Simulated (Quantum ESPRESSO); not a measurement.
```
K2NaScBr6
1.0
    0.00000     5.54430     5.54430
    5.54430     0.00000     5.54430
    5.54430     5.54430     0.00000
K Na Sc Br
2 1 1 6
Direct
  0.75000   0.75000   0.75000
  0.25000   0.25000   0.25000
  0.50000   0.50000   0.50000
  0.00000   0.00000   0.00000
  0.76086   0.23914   0.23914
  0.23914   0.76086   0.76086
  0.23914   0.76086   0.23914
  0.76086   0.23914   0.76086
  0.23914   0.23914   0.76086
  0.76086   0.76086   0.23914
```
The geometry is a computed Materials Project entry, not a measured one. It is K2NaScBr6 in Fm-3m; whether this form has been observed was not checked. Stability against distortions was not tested. The run has no spin polarisation.

A lattice sum over point charges, one formal value an element (K +1, Na +1, Sc +3, Br -1), with no Sternheimer factor, costs far less than a self-consistent run. Taken along the main axis of each site's self-consistent tensor, it gives:

| site | V along that axis, point charges (a.u.) |
|---|---|
| Br (atoms 5, 6, 7, 8, 9, 10) | 0.042 |

Question: How do the values of a PBE PAW density (pw.x of a modified build of Quantum ESPRESSO, JTH datasets) with the all-electron reconstruction of Petrilli and co-workers compare?

Answer: 
```
site  Vzz, PAW (a.u.)  PAW over point charges
----  ---------------  ----------------------
Br              1.278                      31
```
  Cores are frozen. Against all-electron runs on small test molecules, this scheme's |Vzz| missed by −5 % on Br.
